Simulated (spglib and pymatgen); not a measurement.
Total pair distribution g(r) of the ideal crystal, all pairs weighted alike, broadened by a Gaussian of σ = 0.08 Å:

(r (Å), g(r)): (2.2, 0.00); (2.3, 0.03); (2.4, 0.66); (2.5, 3.02); (2.6, 2.93); (2.7, 0.60); (2.8, 0.03); (2.9, 0.00); (3.0, 0.00); (3.1, 0.00); (3.2, 0.00); (3.3, 0.00); (3.4, 0.09); (3.5, 0.78); (3.6, 1.83); (3.7, 1.78); (3.8, 1.11); (3.9, 0.49); (4.0, 0.60); (4.1, 2.06); (4.2, 3.22); (4.3, 3.07); (4.4, 2.25); (4.5, 1.40); (4.6, 1.13); (4.7, 1.06); (4.8, 0.53); (4.9, 0.43); (5.0, 0.76); (5.1, 0.98); (5.2, 0.93); (5.3, 0.66); (5.4, 0.47); (5.5, 0.45); (5.6, 0.56); (5.7, 0.71); (5.8, 0.64); (5.9, 0.68); (6.0, 0.61)

Task: Which structure gives this pair distribution?
A. TlCdI3, Pnma (No. 62), a = 10.3958 Å, b = 4.4974 Å, c = 16.6377 Å, α = β = γ = 90.00°
B. AlTlI4, P2₁/c (No. 14), a = 8.2202 Å, b = 8.0332 Å, c = 16.2398 Å, α = γ = 90.00°, β = 95.41°
C. Tl6SeI4, P4/mnc (No. 128), a = b = 9.4978 Å, c = 9.9847 Å, α = β = γ = 90.00°
D. AlTeI7, Pc (No. 7), a = 7.4703 Å, b = 7.3125 Å, c = 16.4460 Å, α = γ = 90.00°, β = 103.22°

Result: B, AlTlI4, P2₁/c (No. 14), a = 8.2202 Å, b = 8.0332 Å, c = 16.2398 Å, α = γ = 90.00°, β = 95.41°

Other candidates: Tl6SeI4, DFT-relaxed, Materials Project mp-28517; TlCdI3, DFT-relaxed, Materials Project mp-27252; AlTeI7, DFT-relaxed, Materials Project mp-29407.

Coordinates from mp-607829 of the Materials Project (computed, not measured). Worked out with spglib and pymatgen to 0.01 Å.
